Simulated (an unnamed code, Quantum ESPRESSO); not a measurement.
A Quantum ESPRESSO input for a self-consistent single point of CaPb (P1, 2 atoms in the cell) (DFT, LDA (PZ), plane waves, GBRV 1.5 ultrasoft (LDA) pseudopotentials):

```fortran
&CONTROL
    calculation = 'scf',
    prefix = 'scf',
    outdir = './work',
    pseudo_dir = './',
    tprnfor = .true.,
    tstress = .true.,
/
&SYSTEM
    ibrav = 0,
    nat = 2,
    ntyp = 2,
    ecutwfc = 40,
    ecutrho = 200,
    occupations = 'smearing',
    smearing = 'fd',
    degauss = 0.0073499,
/
&ELECTRONS
    conv_thr = 1.0e-11,
    mixing_beta = 0.3,
/
ATOMIC_SPECIES
Ca    40.0780  ca_lda_v1.uspp.F.UPF
Pb   207.2000  pb_lda_v1.uspp.F.UPF
CELL_PARAMETERS {angstrom}
   3.566640000     0.000000000     0.000000000
   0.000000000     3.566640000     0.000000000
   0.000000000     0.000000000     4.627510000
ATOMIC_POSITIONS {crystal}
Ca    0.030584000   -0.016409000   -0.005961000
Pb    0.469416000    0.516409000    0.505961000
K_POINTS {automatic}
7 7 5  0 0 0
```

Give the unnamed-code input for the same structure, mesh, smearing and functional.

This is the input that was run; spellings and numerical settings could be chosen otherwise.

Input for the unnamed code:
```yaml
crystal:
  lattice:
    - [3.56664000, 0.00000000, 0.00000000]
    - [0.00000000, 3.56664000, 0.00000000]
    - [0.00000000, 0.00000000, 4.62751000]
  atoms:
    - { symbol: Ca, position_ang: [0.10908212, -0.05852500, -0.02758459] }
    - { symbol: Pb, position_ang: [1.67423788, 1.84184500, 2.34133959] }
kpoints:
  mp_grid: { grid: [7, 7, 5] }
hamiltonian:
  xc: lda
  pseudopotentials: { paw: { folder: ./paw }, kind: paw }
scf:
  occupations: { method: fermi_dirac, width: 0.1 eV }
output:
  forces: true
  eigenvalues: true
  stress: true
```

Basis, cutoffs, solver keys and any potentials are the target program's own. This input uses DFT, LDA (PW92), plane waves, PAW files made with PBE. LDA parametrisations can differ slightly between programs.

The starting cell comes from a database of computed structures (which also holds hypothetical and non-ambient phases and stackings), without a prior relaxation at this level. Its atoms were displaced at random from the sites of space group no. 123.
